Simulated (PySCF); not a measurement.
Vertical excitations of a molecule GeH8N2Si from TDA-ωB97X/def2-SVPD in PySCF, as energy in eV (oscillator strength): 6.59 (0.009), 6.97 (0.039), 7.39 (0.023), 7.61 (0.031), 7.84 (0.027), 8.06 (0.011), 8.32 (0.183), 8.42 (0.031), 8.51 (0.028), 8.74 (0.023). Lowest triplet (TDA): 6.28 eV. Geometry: r2SCAN-D4/def2-SVP. The values are those of a single conformer.

**Question.** Pick the molecule that these values belong to.
A) [NH2][GeH]([NH2])[SiH3]
B) N[SiH2][GeH2][NH2]
C) [NH2][GeH2][NH][SiH3]
D) N[SiH2][NH][GeH3]

**Answer.** D, N[SiH2][NH][GeH3]
